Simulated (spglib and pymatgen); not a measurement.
Space group C2/c (No. 15); a = 10.703 Å, b = 10.304 Å, c = 7.465 Å, α = 90.00°, β = 130.56°, γ = 90.00°

```json
[
 {"atom": "Rb", "site": "4e", "symmetry": "2", "x": "0.0000", "y": "0.1986", "z": "0.7500"},
 {"atom": "Lu", "site": "4e", "symmetry": "2", "x": "0.0000", "y": "0.2258", "z": "0.2500"},
 {"atom": "W", "site": "8f", "symmetry": "1", "x": "0.1966", "y": "0.4980", "z": "0.2275"},
 {"atom": "O", "site": "8f", "symmetry": "1", "x": "0.3111", "y": "0.0711", "z": "0.0599"},
 {"atom": "O", "site": "8f", "symmetry": "1", "x": "0.2128", "y": "0.1561", "z": "0.6187"},
 {"atom": "O", "site": "8f", "symmetry": "1", "x": "0.0188", "y": "0.3892", "z": "0.4622"},
 {"atom": "O", "site": "8f", "symmetry": "1", "x": "0.1308", "y": "0.0885", "z": "0.1981"}
]
```

Task: Treat the ions as point charges Rb +1, Lu +3, W +6, O -2: what are the Madelung potentials and the lattice sum per formula unit?

Result: Ewald energy -625.67 eV per RbLu(WO4)2 (-60368 kJ/mol). Potentials: Rb (4e) -13.20 V, Lu (4e) -34.55 V, W (8f) -59.50 V, O (8f at 0.311, 0.071, 0.060) 28.58 V, O (8f at 0.213, 0.156, 0.619) 23.66 V, O (8f at 0.019, 0.389, 0.462) 28.77 V, O (8f at 0.131, 0.088, 0.198) 24.10 V (zero of potential: the cell average). This is the point-charge term alone, without repulsion, polarisation or covalency.

The structure is the DFT-relaxed one (GGA, GGA+U or r2SCAN) of Materials Project entry mp-1209359. Analysis: spglib and pymatgen, 0.01 Å.
